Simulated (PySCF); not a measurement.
Gas-phase reaction: 3 BCl2OH + 3 HOCl → B3O3Cl3 + 3 H2O + 3 Cl2

Method: PySCF energies plus ideal-gas RRHO corrections (1 bar). † marks an energy on the PBE0/def2-TZVP geometry and frequencies; other levels use their own. 6-31G* has spherical d functions here. All species are closed-shell singlets. B3LYP is the form with VWN-RPA correlation. BCl2OH: computed as isolated molecules; such fragments, hydroxides, amides, oligomers or adducts are transient or little studied in the gas.

HF/6-31G* gives ΔH°(298 K) = -272 kJ.

What do M06-2X/def2-TZVP†, PBE0/def2-TZVP, B3LYP/def2-TZVP† give?

M06-2X/def2-TZVP†: -299 kJ; PBE0/def2-TZVP: -267 kJ; B3LYP/def2-TZVP†: -280 kJ. For scale, ΔH°(298 K) is -272 kJ at this level, -277 kJ at ωB97M-V/def2-TZVP†, and runs from -366 to -197 kJ over the 18 levels computed († marks an energy on the PBE0/def2-TZVP geometry).
